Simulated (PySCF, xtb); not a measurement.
1,1-difluoropropane (C3H6F2), SMILES CCC(F)F. One conformer was computed; it need not be the lowest.

Harmonic wavenumbers (cm⁻¹) from GFN2-xTB in xtb at its own minimum, in rising order: 94, 207, 235, 356, 459, 643, 812, 884, 976, 1009, 1104, 1125, 1129, 1238, 1284, 1286, 1324, 1415, 1455, 1492, 1495, 2883, 2997, 3003, 3050, 3051, 3053.

Question: What does B3LYP-D3(BJ)/def2-SVP (PySCF 2.14.0) give at its own minimum? (An estimate is asked for; the answer gives what the named calculation found.)

Answer: 114, 225, 253, 394, 508, 688, 792, 876, 995, 1018, 1113, 1161, 1168, 1285, 1374, 1394, 1403, 1416, 1453, 1468, 1488, 3044, 3047, 3061, 3093, 3132, 3136. Paired by order, the mean absolute difference is 43 cm⁻¹ and the zero-point energies are 54.4 and 55.9 kcal/mol.
